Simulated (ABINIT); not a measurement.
## ABINIT run on Ti (P1, 3 atoms in the cell): self-consistent single point

Computed with PBEsol, norm-conserving pseudopotentials (PseudoDojo nc-sr-04 PBEsol standard) (plane waves; ABINIT).

This input was run:

```
# Ti, PseudoDojo nc-sr-04 PBEsol standard
pp_dirpath "./"
pseudos "Ti.upf"
acell 4.5673700000 4.5673696116 2.8262400000 Angstrom
rprim
         1.0000000000    0.0000000000    0.0000000000
        -0.5000000425    0.8660253792    0.0000000000
         0.0000000000    0.0000000000    1.0000000000
natom 3
ntypat 1
znucl 22
typat 1 1 1
xcart
        -0.0110667375    0.0333286891    0.0753079910
        -0.0279294675    2.5776533149    1.3970047795
         2.3226812051    1.3444759960    1.3539272294
      Angstrom
ecut 1143 eV
occopt 3
tsmear 0.136 eV
nband 24
kptopt 1
ngkpt 5 5 7
nshiftk 1
shiftk 0 0 0
nstep 60
tolvrs 1.0e-12
prtwf 0
prtden 0
enunit 1
```

Output (repeated stretches shortened):

```
 Symmetries : space group P1 (#  1); Bravais aP (primitive triclinic)

 -outvars: echo values of preprocessed input variables --------
            acell      8.6310784476E+00  8.6310777136E+00  5.3408195858E+00 Bohr
             ecut      4.20044789E+01 Hartree
           enunit           1
              ixc     -116133
         kptrlatt        5    0    0      0    5    0      0    0    7
          kptrlen      3.73857371E+01
            natom           3
            nband          24
            ngfft          54      54      32
             nkpt          88
            nstep          60
             nsym           1
           ntypat           1
           occopt           3
            rprim      1.0000000000E+00  0.0000000000E+00  0.0000000000E+00
                      -5.0000004250E-01  8.6602537920E-01  0.0000000000E+00
                       0.0000000000E+00  0.0000000000E+00  1.0000000000E+00
          spgroup           1
           tolvrs      1.00000000E-12
           tsmear      4.99790825E-03 Hartree
            typat      1  1  1
             xred      1.7900000012E-03  8.4259999983E-03  2.6645999986E-02
                       3.1972000002E-01  6.5167000004E-01  4.9429799999E-01
                       6.7849000001E-01  3.3990400001E-01  4.7905599999E-01
            znucl       22.00000

== DATASET  1 ==================================================================

 Real(R)+Recip(G) space primitive vectors, cartesian coordinates (Bohr,Bohr^-1):
 R(1)=  8.6310784  0.0000000  0.0000000  G(1)=  0.1158604  0.0668920  0.0000000
 R(2)= -4.3155392  7.4747323  0.0000000  G(2)=  0.0000000  0.1337841  0.0000000
 R(3)=  0.0000000  0.0000000  5.3408196  G(3)=  0.0000000  0.0000000  0.1872372
 Unit cell volume ucvol=  3.4456298E+02 bohr^3
 Angles (23,13,12)=  9.00000000E+01  9.00000000E+01  1.20000003E+02 degrees

 getcut: wavevector=  0.0000  0.0000  0.0000  ngfft=  54  54  32
         ecut(hartree)=     42.004   => boxcut(ratio)=   2.05366

12 -116133 2 -1 1586                          pspcod,pspxc,lmax,lloc,mmax
     nproj     2     2     2

   1.59507370E+03                                ecore*ucvol(ha*bohr**3)

_setup2: Arith. and geom. avg. npw (full set) are    4481.183    4481.173

--- !BeginCycle
solver: {iscf: 7, nstep: 60, nline: 4, wfoptalg: 0, }
tolerances: {tolvrs: 1.00E-12, }
...

     iter   Etot(hartree)      deltaE(h)  residm     vres2
 ETOT  1  -177.73326308778    -1.777E+02 1.491E-01 2.126E+02
 ETOT  2  -177.61399407648     1.193E-01 2.469E-02 2.113E+03
 ETOT  3  -177.68526137941    -7.127E-02 1.119E-02 1.727E+03
 ETOT  4  -177.89548056453    -2.102E-01 6.275E-03 6.557E+01
 ETOT  5  -177.90345745076    -7.977E-03 8.160E-03 7.776E+00
 ETOT  6  -177.90424820814    -7.908E-04 3.156E-03 2.056E+00
   [... 13 lines left out ...]
 ETOT 20  -177.90451187383    -2.285E-10 2.514E-04 1.619E-10
 ETOT 21  -177.90451187399    -1.677E-10 3.415E-04 5.502E-11
 ETOT 22  -177.90451187411    -1.186E-10 2.158E-04 4.732E-12
 ETOT 23  -177.90451187420    -8.771E-11 2.785E-04 7.102E-12
 ETOT 24  -177.90451187427    -6.551E-11 1.757E-04 6.739E-13

 At SCF step   24       vres2   =  6.74E-13 < tolvrs=  1.00E-12 =>converged.

 Cartesian components of stress tensor (hartree/bohr^3)
  sigma(1 1)=  1.03373399E-04  sigma(3 2)= -8.39085980E-06
  sigma(2 2)=  9.82693299E-05  sigma(3 1)=  4.18760325E-06
  sigma(3 3)=  9.48068182E-05  sigma(2 1)= -2.55219401E-06

 ----iterations are completed or convergence reached----

 reduced coordinates (array xred) for    3 atoms
       0.001790000001      0.008425999998      0.026645999986
       0.319720000017      0.651670000038      0.494297999993
       0.678490000005      0.339904000006      0.479055999986
 cartesian forces (eV/Angstrom) at end:
    1      0.06445246888721    -0.18469876799703    -0.59282034221195
    2      0.22282028647001     0.32408060599336     0.24266866443167
    3     -0.28727275535723    -0.13938183799633     0.35015167778028
 frms,max,avg= 3.0328352E-01 5.9282034E-01   1.499E-07  1.939E-07  1.377E-06 e/A
 length scales=  8.631078447558  8.631077713588  5.340819585807 bohr
              =  4.567370000000  4.567369611600  2.826240000000 angstroms
 Fermi (or HOMO) energy (eV) =   9.94533   Average Vxc (eV)= -11.82468
 Eigenvalues (   eV  ) for nkpt=  88  k points:
 kpt#   1, nband= 24, wtk=  0.00571, kpt=  0.0000  0.0000  0.0000 (reduced coord)
 -46.57399  -46.36130  -46.18802  -23.05892  -23.02204  -22.99309  -22.88429  -22.63692
 -22.45719  -22.38679  -22.37869  -22.26951    3.88684    8.03116    9.24197    9.32867
   9.36338    9.40039    9.95851   10.62418   11.27495   11.32044   11.71338   11.82798
 prteigrs : prtvol=0 or 1, do not print more k-points.

--- !EnergyTerms
comment             : Components of total free energy in Hartree
kinetic             :  7.04733788275536E+01
hartree             :  3.61202243981672E+01
xc                  : -2.59333339838706E+01
Ewald energy        : -1.27971858245955E+02
psp_core            :  4.62926599400604E+00
local_psp           : -1.36557764940877E+02
non_local_psp       :  1.34351298645155E+00
internal            : -1.77896574964524E+02
'-kT*entropy'       : -7.93690974193715E-03
total_energy        : -1.77904511874266E+02
total_energy_eV     : -4.84102796303659E+03
band_energy         : -2.15841110742451E+01
...

-Cartesian components of stress tensor (GPa)         [Pressure= -2.9073E+00 GPa]
- sigma(1 1)=  3.04134990E+00  sigma(3 2)= -2.46867577E-01
- sigma(2 2)=  2.89118302E+00  sigma(3 1)=  1.23203520E-01
- sigma(3 3)=  2.78931242E+00  sigma(2 1)= -7.50881275E-02

 Calculation completed.
```

The run converged in 24 iterations.

The starting cell comes from a database of computed structures (which also holds hypothetical and non-ambient phases and stackings), without a prior relaxation at this level. Its atoms were displaced at random from the sites of space group no. 191. Spin polarisation is off.

Cost on one core of a shared machine: roughly 10 min.
